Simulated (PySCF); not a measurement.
Gas-phase reaction: 2 C4H8 (cis-2-butene) ⇌ C3H4 (propyne) + CH3C(CH3)2CH3

Energies from PySCF, thermal terms from the rigid-rotor harmonic-oscillator model, ideal gas at 1 bar. 'Table' is the NASA 1993 thermochemical table (part measured, part estimated). † marks an energy on the PBE0/def2-TZVP geometry and frequencies; other levels use their own. 6-31G* has spherical d functions here. All species are closed-shell singlets. B3LYP is the form with VWN-RPA correlation. The table's entry may be an old estimate for C4H8 (cis-2-butene), CH3C(CH3)2CH3 (not checked at source).

```tsv
level	ΔH°(298 K), kJ
table	32.3
B3LYP/6-31G*	?
B3LYP/def2-TZVP†	55.4
HF/6-31G*	?
PBE/def2-SVP	?
PBE/def2-TZVP†	56.7
LDA/def2-TZVP†	49.2
```

**Question.** What belongs in the gaps?

**Answer.** 
- B3LYP/6-31G*, ΔH°(298 K), kJ: 57.2
- HF/6-31G*, ΔH°(298 K), kJ: 42.5
- PBE/def2-SVP, ΔH°(298 K), kJ: 62.9
